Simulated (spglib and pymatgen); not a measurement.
TmTl$_{3}$: a form to analyse

An unreduced description of a crystal follows.

```cif
data_Tl6Tm2
_chemical_formula_sum 'Tl6 Tm2'
_space_group_name_H-M_alt 'P 1'
_space_group_IT_number 1
_cell_length_a 4.69517
_cell_length_b 8.13227
_cell_length_c 6.63997
_cell_angle_alpha 90.000
_cell_angle_beta 90.000
_cell_angle_gamma 54.736
loop_
_space_group_symop_operation_xyz
  'x, y, z'
loop_
_atom_site_label
_atom_site_type_symbol
_atom_site_fract_x
_atom_site_fract_y
_atom_site_fract_z
_atom_site_occupancy
Tl1 Tl 0.90426 0.05352 0.45985 1
Tl2 Tl 0.15426 0.30352 0.20985 1
Tl3 Tl 0.40426 0.55352 0.95985 1
Tl4 Tl 0.65426 0.80352 0.20985 1
Tl5 Tl 0.15426 0.30352 0.70985 1
Tl6 Tl 0.65426 0.80352 0.70985 1
Tm1 Tm 0.90426 0.05352 0.95985 1
Tm2 Tm 0.40426 0.55352 0.45985 1
```

Task: Determine the space group and list the independent atoms.

Result: Cubic, point group m-3m, Pearson symbol cP4, Cu3Au type structure; the primitive cell holds 4 atoms. Sites, in one of the equivalent choices of origin:

Space group Pm-3m (No. 221); a = b = c = 4.6952 Å, α = β = γ = 90.00°

| atom | site | symmetry | x | y | z |
|---|---|---|---|---|---|
| Tm | 1a | m-3m | 0.0000 | 0.0000 | 0.0000 |
| Tl | 3c | 4/mm.m | 0.0000 | 0.5000 | 0.5000 |

Coordinates from mp-817 of the Materials Project (computed, not measured). Worked out with spglib and pymatgen to 0.01 Å.
